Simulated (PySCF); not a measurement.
Gas-phase reaction: 2 H2BNH2 ⇌ 2 BH + N2 + 6 H

Computed with PySCF and rigid-rotor harmonic-oscillator thermochemistry at 1 bar. † marks an energy on the PBE0/def2-TZVP geometry and frequencies; other levels use their own. CCSD(T) freezes the core. 6-31G* has spherical d functions here. Open shells (unrestricted): H (multiplicity 2); the rest are closed-shell singlets. B3LYP is the form with VWN-RPA correlation. H2BNH2: computed as isolated molecules; such fragments, hydroxides, amides, oligomers or adducts are transient or little studied in the gas. CCSD(T) isn't extrapolated to the basis-set limit; its ΔH°(298 K) is 2258.8 kJ in def2-SVP and 2315.1 kJ in def2-TZVPP. The harmonic model lacks anharmonicity and excited electronic states, which grow with temperature; levels with a mode under 35 cm⁻¹ are left out.

ΔH° and ΔS° at 298 K: B3LYP/6-31G* 2400 kJ, 767 J/K; B3LYP/def2-TZVP† 2399 kJ, 767 J/K; BLYP/def2-TZVP† 2346 kJ, 767 J/K; CCSD(T)/def2-TZVPP† 2315 kJ, 767 J/K.

**Question.** With the heat capacities included, give log10 K (1 bar) at 500, 600, 800, 1800, 2500 K from B3LYP/6-31G*, B3LYP/def2-TZVP†, BLYP/def2-TZVP†, CCSD(T)/def2-TZVPP†.

**Answer.** 
| T (K) | B3LYP/6-31G* | B3LYP/def2-TZVP† | BLYP/def2-TZVP† | CCSD(T)/def2-TZVPP† |
|---|---|---|---|---|
| 500 | -210.1 | -209.9 | -204.4 | -201.2 |
| 600 | -167.9 | -167.8 | -163.1 | -160.5 |
| 800 | -115.0 | -114.9 | -111.4 | -109.4 |
| 1800 | -26.1 | -26.1 | -24.5 | -23.7 |
| 2500 | -6.2 | -6.2 | -5.0 | -4.4 |
